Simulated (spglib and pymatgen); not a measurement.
Space group P4/nmm, origin choice 1 (No. 129); a = b = 3.6150 Å, c = 6.3349 Å, α = β = γ = 90.00°

```
atom  site  symmetry       x       y       z
----  ----  --------  ------  ------  ------
Mn      2c       4mm  0.5000  0.0000  0.3528
Mn      2a      -4m2  0.0000  0.0000  0.0000
As      2c       4mm  0.0000  0.5000  0.2617
```

All Mn atoms are moved by 0.15 Å along [111], the rest is kept.

Give the symmetry of the changed crystal and its independent sites.

Monoclinic, point group m (order 2, from 16), Pearson symbol mS12. Geometry alone; nothing is said of energy. Sites in one of the equivalent settings:

Space group Cm (No. 8); a = b = 5.1124 Å, c = 6.3349 Å, α = β = γ = 90.00°

```csv
atom,site,symmetry,x,y,z
Mn,2a,m,0.0184,0.0000,0.3712
Mn,2a,m,0.0184,0.5000,0.6656
Mn,4b,1,0.2684,0.2500,0.0184
As,2a,m,0.0000,0.0000,0.7383
As,2a,m,0.0000,0.5000,0.2617
```

The structure is the DFT-relaxed one (GGA, GGA+U or r2SCAN) of Materials Project entry mp-610522. By spglib and pymatgen, symprec 0.01 Å.
